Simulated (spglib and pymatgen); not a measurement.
```cif
data_Cs8F16O4Te4
_chemical_formula_sum 'Cs8 Te4 O4 F16'
_space_group_name_H-M_alt 'Cmcm'
_space_group_IT_number 63
_space_group_name_Hall '-C 2c 2'
_cell_length_a 6.81797
_cell_length_b 15.08245
_cell_length_c 7.32636
_cell_angle_alpha 90.000
_cell_angle_beta 90.000
_cell_angle_gamma 90.000
loop_
_atom_site_label
_atom_site_type_symbol
_atom_site_symmetry_multiplicity
_atom_site_Wyckoff_symbol
_atom_site_fract_x
_atom_site_fract_y
_atom_site_fract_z
_atom_site_occupancy
Cs1 Cs 4 c 0.00000 0.56421 0.25000 1
Cs2 Cs 4 c 0.00000 0.24356 0.25000 1
Te1 Te 4 c 0.00000 0.10940 0.75000 1
O1 O 4 c 0.00000 0.23018 0.75000 1
F1 F 16 h 0.27679 0.39113 0.04983 1
```

Compute the powder pattern for Cu Kα radiation (λ = 1.54184 Å).

Simulated powder pattern, Cu Kα, λ = 1.54184 Å (kinematic, ideal powder, no thermal factors, no anomalous dispersion; the 30 strongest lines at most, above 1 %, up to 2θ = 90°):

```csv
2θ (°),I/Imax (%),hkl
21.97,10,(130)
24.30,25,(002)
25.14,100,(131)
26.14,20,(200)
32.98,6.0,(132)
35.72,10,(060)
35.99,34,(202)
37.84,7.3,(061)
43.27,22,(133)
43.67,6.7,(062)
44.80,6.0,(260)
45.52,19,(331)
46.57,5.7,(261)
49.78,5.6,(004)
51.61,13,(262)
53.78,5.1,(400)
56.55,4.1,(190)
57.08,5.9,(204)
58.43,11,(333)
59.32,4.7,(263)
59.85,4.5,(402)
62.44,5.2,(192)
62.77,3.1,(064)
68.05,6.3,(135)
69.19,4.0,(264)
71.69,3.3,(462)
73.05,5.2,(531)
75.05,3.8,(392)
76.32,3.0,(404)
80.26,3.3,(335)
```

Structure: Materials Project mp-561647, relaxed with DFT. Analysis: spglib and pymatgen, 0.01 Å.
